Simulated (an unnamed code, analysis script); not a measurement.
## MnSe: E(q) by the generalised Bloch theorem

Spirals are solved in the crystal's own cell at each q. What do they say of the order in MnSe?

Program: the unnamed code. Level of theory: PBE with U = 4 eV on Mn d (ortho-atomic projectors), PAW set soft_1. Results are calculated unless marked as measured.

Report form: the programs' logs are mostly left out.

The database entry behind the starting cell differs from later determinations by our own check (about 0.4 % short), so it need not match the best structure at ambient conditions.

**1. The structure**

The structure is cubic, space group Fm-3m (No. 225). Conventional cell: a = 5.440 Å, b = 5.440 Å, c = 5.440 Å, α = 90.00°, β = 90.00°, γ = 90.00°. Mn has 6 Se at 2.72 Å nearest. Nearest to Se lie 6 Mn at 2.72 Å. Farther neighbours and most contacts between anions are not listed.

**2. Two spin channels first**

First a free collinear run, to see which state the typed moments lead to.

Input file input.yaml:

```yaml
crystal:
  lattice:
    - [0.0, 2.72, 2.72]
    - [2.72, 0.0, 2.72]
    - [2.72, 2.72, 0.0]
  atoms:
    - { symbol: Mn, position: [0.0, 0.0, 0.0], spin: 4.5 }
    - { symbol: Se, position: [0.5, 0.5, 0.5] }
magnetization:
  spin_polarized: true
kpoints:
  mp_grid: { grid: [6, 6, 6] }
hamiltonian:
  xc: pbe
  hubbard:
    projectors: ortho-atomic
    sites: [{ species: Mn, l: d, u_eff: 4.0 }]
  pseudopotentials: { kind: paw, paw: { folder: soft_1 } }
scf:
  occupations: { method: fermi_dirac, width: 0.02 }
  max_iter: 120
  convergence: { dr2_threshold: 1.0e-08 }
output:
  write_density: true
  write_potential: true
  elf: true
  volumetric_format: npy
```

Run with:

```
$ dft run input.yaml --threads 4 --pin off --max-ram 11264MiB --backend cpu --events-out ev --progress --plain --runs-dir out
```

The job ended after 1.6 s (4 threads of Arm Neoverse V2, shared host; peak memory 0.31 GiB).

Spin moment in the atom's sphere by atom:

```csv
atom,spin moment in the atom's sphere (μB)
Mn1,4.56
Se2,0.09
```

Tables count atoms from 1; parts of the log count from 0.

The run ends ferromagnetic, with a net moment of 5 μB a cell. With one Mn atom carrying the moment, parallel order of its images is forced by the cell, not found.

Spin density in the ac plane of the conventional cell at fractional y = 0.000, with atoms of Mn and Se within 0.2 Å of it.

Ten even steps from '_' (-0.02 × 1e0 e/Å³) to '@' (7.98 × 1e0 e/Å³), each cell a mean:
```
**::______________________..==
..__________________________..
______________________________
______________________________
______________________________
______________....____________
____________::**==..__________
____________--@@**..__________
____________..--::____________
______________________________
______________________________
______________________________
______________________________
--..________________________::
@@--______________________..**
```
Columns run along a (5.4 Å), rows up along c (5.4 Å), edges of the conventional cell, whose origin can differ from the input's. Atoms in or near the plane, at fractional coordinates: Mn at (0.00, 0.00), Mn at (0.50, 0.50), Se at (0.50, 0.00), Se at (0.00, 0.50).

Valence density in the ac plane of the conventional cell at fractional y = 0.000, with atoms of Mn and Se within 0.2 Å of it. It is the smooth field of the valence electrons, not physical close to the nuclei.

Ten steps, logarithmic in the rise over the least value, from '0' (0 e/Å³) to '9' (44 e/Å³), each cell a mean:
```
852012587310147
420001233110014
100000111100001
000000000000000
110000011000011
321000243100113
852102577310137
962102687410138
631001465200125
211000122000012
100000000000001
000000011000000
210001122100002
641001365210025
862012698310148
```
Columns run along a (5.4 Å), rows up along c (5.4 Å), edges of the conventional cell, whose origin can differ from the input's. Atoms in or near the plane, at fractional coordinates: Mn at (0.00, 0.00), Mn at (0.50, 0.50), Se at (0.50, 0.00), Se at (0.00, 0.50).

ELF in the ac plane of the conventional cell at fractional y = 0.000, with atoms of Mn and Se within 0.2 Å of it. It is the smooth field of the valence electrons, not physical close to the nuclei.

Ten even steps from '_' (0.13) to '@' (0.77), each cell a mean:
```
%%**..::%%@@**::==@@@@==__==##
==::__..**@@@@%%@@@@%%--__..==
..______--##@@@@@@%%++..______
++==::____::==++++--..__..--==
@@@@##--______..______..++%%@@
%%@@@@**..__::==--..__--%%@@@@
::**@@##....**%%##--__++@@@@==
__++@@%%..::**@@%%==..++@@%%::
++%%@@##....==****::__==@@@@**
@@@@%%++____..::..____::##@@@@
%%##++..____........____--**%%
::..____..++##%%##**--____..::
::..____++%%@@@@@@@@##::____..
**==....##@@%%++**@@@@==__::**
@@**::::%%@@++__::%%@@++..==%%
```
Columns run along a (5.4 Å), rows up along c (5.4 Å), edges of the conventional cell, whose origin can differ from the input's. Atoms in or near the plane, at fractional coordinates: Mn at (0.00, 0.00), Mn at (0.50, 0.50), Se at (0.50, 0.00), Se at (0.00, 0.50).

Each spiral starts from these moments, tilted 90° from the rotation axis z (a flat spiral), and is free to relax. Spin–orbit coupling is switched off, so the energy does not depend on how the axis lies in the crystal. The folder named start holds the saved collinear state, from which each run begins.

The runs on spinors take the mesh 8×8×8.

**3. q = (0, 0, 0)**

The reference is the same input at q = 0, so that basis and exchange-correlation form match those at other q. Every q is chosen so that q/2 is a mesh vector: every spiral then samples the k-points of q = 0, and much mesh noise cancels.

input.yaml, the sections that differ from step 2:

```yaml
crystal:
  lattice:
    - [0.0, 2.72, 2.72]
    - [2.72, 0.0, 2.72]
    - [2.72, 2.72, 0.0]
  atoms:
    - { symbol: Mn, position: [0.0, 0.0, 0.0], spin: 4.56, spin_axis: [1.0, 0.0, 0.0] }
    - { symbol: Se, position: [0.5, 0.5, 0.5] }
kpoints:
  mp_grid: { grid: [8, 8, 8] }
basis:
  ecutwfc: 420.0
magnetization:
  noncollinear: true
  spin_spiral: { q: [0.0, 0.0, 0.0] }
checkpoint:
  read: start
# hamiltonian, scf: as in step 2
# output: removed
```

Run with:

```
$ dft run input.yaml --threads 1 --pin off --max-ram 2816MiB --backend cpu --events-out ev --progress --plain --runs-dir out
```

Wall time 3.1 min (1 thread); peak memory 1.9 GiB.

The largest moment is 4.56 μB, against 4.56 μB in the collinear run.

**4. q = (0.25, 0, 0.25)**

Only q changes. The cell stays that of the crystal, since the generalised Bloch theorem carries the rotation from cell to cell.

input.yaml, as its differences from that of step 3:

```diff
@@ -24,3 +24,3 @@
   noncollinear: true
-  spin_spiral: { q: [0.0, 0.0, 0.0] }
+  spin_spiral: { q: [0.25, 0.0, 0.25] }
 checkpoint:
```

Elapsed: 4.5 min, on 1 thread; peak memory 1.9 GiB.

The energy of the cell lies 29.7 meV below that at q = 0, and the largest moment is 4.52 μB against 4.56 μB.

**5. q = (0.25, 0.25, 0.25)**

input.yaml, as its differences from that of step 4:

```diff
@@ -24,3 +24,3 @@
   noncollinear: true
-  spin_spiral: { q: [0.25, 0.0, 0.25] }
+  spin_spiral: { q: [0.25, 0.25, 0.25] }
 checkpoint:
```

Wall time 4.7 min (1 thread); peak memory 1.9 GiB.

The energy of the cell lies 33.5 meV below that at q = 0, and the largest moment is 4.51 μB against 4.56 μB.

**6. q = (0.5, 0, 0.5)**

input.yaml, as its differences from that of step 5:

```diff
@@ -24,3 +24,3 @@
   noncollinear: true
-  spin_spiral: { q: [0.25, 0.25, 0.25] }
+  spin_spiral: { q: [0.5, 0.0, 0.5] }
 checkpoint:
```

The job ended after 4.6 min (1 thread; peak memory 2 GiB).

The energy of the cell lies 13.5 meV below that at q = 0, and the largest moment is 4.54 μB against 4.56 μB.

**7. q = (0.5, 0.5, 0.75)**

input.yaml, as its differences from that of step 6:

```diff
@@ -24,3 +24,3 @@
   noncollinear: true
-  spin_spiral: { q: [0.5, 0.0, 0.5] }
+  spin_spiral: { q: [0.5, 0.5, 0.75] }
 checkpoint:
```

Wall time 5.9 min (1 thread); peak memory 2 GiB.

The energy of the cell lies 33.7 meV below that at q = 0, and the largest moment is 4.50 μB against 4.56 μB.

3 more runs differ from these in the same keys alone and are tabled below.

**8. Other settings**

A test of how the program answers to a changed input.

input.yaml, the sections that differ from step 7:

```yaml
crystal:
  lattice:
    - [0.0, 2.72, 2.72]
    - [2.72, 0.0, 2.72]
    - [2.72, 2.72, 0.0]
  atoms:
    - { symbol: Mn, position: [0.0, 0.0, 0.0], spin: 4.56, spin_axis: [0, 0, 1] }
    - { symbol: Se, position: [0.5, 0.5, 0.5] }
scf:
  occupations: { method: fermi_dirac, width: 0.02 }
  max_iter: 80
  convergence: { dr2_threshold: 1.0e-08 }
# kpoints, hamiltonian, basis, magnetization: as in step 7
# checkpoint: removed
```

Run with:

```
$ dft run input.yaml --threads 4 --pin off --max-ram 11264MiB --backend cpu --events-out ev --progress --plain --runs-dir out
```

The job ended after 0.03 s (4 threads; peak memory 0.035 GiB).

The run ended with an error.

The program's message: “Error: inconsistent input (magnetization.spin_spiral, crystal.atoms[].spin_axis): no atom starts with a moment across z, which is what a spiral turns (a moment without a spin_axis starts along z); typ …”

The change that led to it: crystal = "atoms' starts".

**9. The spirals together**

```csv
q (reciprocal lattice),path length (1/Å),E(q) − E(0) (meV a magnetic atom),|m| Mn no. 1 (μB)
"(0, 0, 0)",0.000,0.00,4.56
"(0.25, 0, 0.25)",0.577,-29.70,4.52
"(0.5, 0, 0.5)",1.155,-13.50,4.54
"(0.5, 0.25, 0.5)",1.655,-33.70,4.50
"(0.5, 0.5, 0.75)",2.233,-33.70,4.50
"(0.25, 0.25, 0.5)",2.733,-41.23,4.49
"(0, 0, 0)",3.549,0.00,4.56
"(0.25, 0.25, 0.25)",4.050,-33.46,4.51
"(0.5, 0.5, 0.5)",4.550,-45.18,4.47
```

**10. Results**

- lowest point of the path: q = (0.5, 0.5, 0.5), -45.2 meV a magnetic atom from q = 0
- highest point: 0 meV a magnetic atom

What this shows: The state at q = (0.5, 0.5, 0.5) lies 45.2 meV a magnetic atom below the ferromagnetic start, so that start is not the lowest state; a flat spiral with q made of halves, on one magnetic atom a cell, is a collinear order of a doubled cell. The moments change by at most 3 % from their size at q = 0, so they are well localised. No spin model is given, since the independent points are too few for the number of shells that the script fitted. The 8 spiral runs took 40 min of wall time, added up.

[Logs and program files are shortened in this print: banners, set-up blocks, solver, clock and traceback lines can be left out without a mark of their own.]

[Logs are printed without paths, hosts, clocks, repeated set-up lines and the standing remarks that a program may print on its own settings, such as how far it seeks lower states.]

[Hosts, paths, dates, database ids (printed as entryN), source tags and the programs' standing remarks are cut or masked in the printed files.]
